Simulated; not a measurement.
The gradient vanishes at this geometry of C4 (point group D2h).

```xyz
4

C      0.0000     0.7528    -0.0001
C      1.2457     0.0000     0.0001
C      0.0000    -0.7528    -0.0001
C     -1.2457     0.0000     0.0001
```
Charge 0, spin multiplicity 1.

Minimum or saddle, according to PBE/def2-TZVP, restricted?

Minimum. Vibrational wavenumbers (cm⁻¹): 147, 538, 927, 1021, 1252, 1341. The multiplicity was held at 1; other spin states were not compared, and one may lie lower.
